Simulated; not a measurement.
# Does disorder add resistance in series? Al(111) layers with 25 % Rh

Two lengths of the disordered region are known. What area resistance does the third give?

Set-up. Plane waves with PAW datasets at their recommended cutoffs (420 eV for most), Fermi-Dirac smearing; ballistic transmission by layer matching. The area resistance is RA = A (h/2e²)(1/T − 1/N), with T the zone-mean transmission per spin and N the lead's channels, both averaged over a few energies near the Fermi level; for magnets each spin is taken apart, with h/e², and the two conduct in parallel. Lateral cell 2x2, PBE, a fresh random draw for each length.

The runs, with one result withheld:

```
length (Å)  channels N  RA (fΩ m²)
      9.35       5.477        1.08
      18.7       5.470        1.66
      28.0       5.437           ?
```

Worked fit:

Ohm's law makes RA linear in the length: the slope is (1.66 − 1.08)/(18.7 − 9.35) = 0.0620 fΩ m² per Å, or 62 µΩ cm. Then 1.66 + 0.0620 × 9.35. Predicted: 2.24 fΩ m².

Check against the run:

2.85 fΩ m², so the prediction is 21 % too low. The three lengths together give 94 µΩ cm. Single draws scatter; these runs don't part the causes of the miss, and leave the question open.

**Limits.** The scatterers repeat sideways with the small cell. The slope is a raw one; a model of isotropic scattering puts it 1.00 times the bulk value over these lengths. Atoms sit unrelaxed on the host's lattice, and the pair may not mix at random in practice.

Wall times in the study that this comes from, which may hold more runs than are used here (SCF and transmission, PBE, k-mesh 5×5×1, cutoff 420 eV), all on 4 threads of Arm Neoverse V1, shared host:

| formula | atoms | wall time |
| --- | --- | --- |
| Al9Rh | 40 | 4.6 min |
| Al6Rh | 56 | 13 min |
| Al5Rh | 72 | 18 min |

[Logs are printed without paths, hosts, clocks, repeated set-up lines and the standing remarks that a program may print on its own settings, such as how far it seeks lower states.]
